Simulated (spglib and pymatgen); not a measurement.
## LaIn$_{2}$Ni$_{9}$ in P4/mbm

Space group P4/mbm (No. 127); a = b = 8.306 Å, c = 4.861 Å, α = β = γ = 90.00°

```json
[
 {"atom": "La", "site": "2a", "symmetry": "4/m..", "x": "0.0000", "y": "0.0000", "z": "0.0000"},
 {"atom": "In", "site": "4g", "symmetry": "m.2m", "x": "0.1233", "y": "0.3767", "z": "0.0000"},
 {"atom": "Ni", "site": "2c", "symmetry": "m.mm", "x": "0.0000", "y": "0.5000", "z": "0.5000"},
 {"atom": "Ni", "site": "8j", "symmetry": "m..", "x": "0.0654", "y": "0.2093", "z": "0.5000"},
 {"atom": "Ni", "site": "8k", "symmetry": "..m", "x": "0.3237", "y": "0.1763", "z": "0.2495"}
]
```

### Question
Decompose the zone-centre vibrations into irreducible representations and say which are IR or Raman active.

### Answer
Point group 4/mmm, 24 atoms in the primitive cell, 72 modes. Γ = 5A1g + 4A2g + 4B1g + 5B2g + 6Eg + 3A1u + 6A2u + 5B1u + 2B2u + 13Eu. Acoustic: A2u + Eu. IR active: 5A2u + 12Eu. Raman active: 5A1g + 4B1g + 5B2g + 6Eg. Silent: 4A2g + 3A1u + 5B1u + 2B2u. (Labels as in phonopy's character tables, standard setting.)

Coordinates from mp-1191038 of the Materials Project (computed, not measured). Worked out with spglib and pymatgen to 0.01 Å.
